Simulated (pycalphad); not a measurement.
Phase fractions of Fe-41.81Ti (wt.%)

Computed with pycalphad from the COST 507 light-alloy database (1999), at 1 atm. The data set is of 1999 and partly superseded. Phase fractions are per mole of atoms. Kinetics are ignored, which matters at the lower temperatures.

```
T (K)  liquid  LAVES_C14   FETI
-----  ------  ---------  -----
1650    1.000          -      -
1550        -      0.346  0.654
1450        -      0.339  0.661
1350        -      0.330  0.670
1250        -      0.322  0.678
1150        -      0.314  0.686
1050        -      0.306  0.694
950         -      0.299  0.701
850         -      0.292  0.708
750         -      0.285  0.715
650         -      0.279  0.721
550         -      0.274  0.726
```

Database names, with the compositions (at.%) that they take in these runs: LAVES_C14: Fe 63-66 Ti 34-37; FETI: Fe 50 Ti 50.
